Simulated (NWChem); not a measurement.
Molecule: C2H6F2Si; SMILES [C@@H](C)([SiH2]F)F

```xyz
11

C     -0.8001     1.9434    -0.1021
C      0.1322     0.7860    -0.3879
F      1.3571     1.0158     0.2310
Si    -0.5187    -0.8806     0.2393
F      0.4734    -2.0690    -0.2575
H     -1.7516     1.8233    -0.6425
H     -0.3400     2.8894    -0.4261
H     -1.0200     2.0274     0.9738
H      0.3201     0.7183    -1.4762
H     -0.5434    -0.8805     1.7273
H     -1.8709    -1.1479    -0.3293
```
Atoms are numbered in this order, from 1.

All runs: NWChem. The geometry was optimised at PBE0/def2-SVP.

For level TPSSh/def2-SVP:

| Quantity | Result |
|---|---|
| highest occupied level (eV) | -7.57 |
| orbital gap (eV) | 7.75 |
| dipole (D) | 2.46 |

Task: Estimate the same quantities for level PBE/def2-SVP.

Result: 
- highest occupied level (eV): -6.78
- orbital gap (eV): 6.40
- dipole (D): 2.33
